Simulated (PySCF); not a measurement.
Gas-phase reaction: Ga2H6 + 2 NH3 = 2 GaNH2 + 4 H2

Computed with PySCF and rigid-rotor harmonic-oscillator thermochemistry at 1 bar. † marks an energy on the PBE0/def2-TZVP geometry and frequencies; other levels use their own. MP2 freezes the core. 6-31G* has spherical d functions here. All species are closed-shell singlets. Ga: all electrons, no relativistic terms. Ga2H6, GaNH2: computed as isolated molecules; such fragments, hydroxides, amides, oligomers or adducts are transient or little studied in the gas. MP2 isn't extrapolated to the basis-set limit.

PBE0/def2-QZVP† gives ΔH°(298 K) = 146 kJ.

Task: What do MP2/def2-SVP†, HF/6-31G*, ωB97M-V/def2-TZVP† give?

Result: MP2/def2-SVP†: 134 kJ; HF/6-31G*: 123 kJ; ωB97M-V/def2-TZVP†: 112 kJ. For scale, ΔH°(298 K) is 146 kJ at this level, 112 kJ at ωB97M-V/def2-TZVP†, and runs from 19 to 204 kJ over the 19 levels computed.
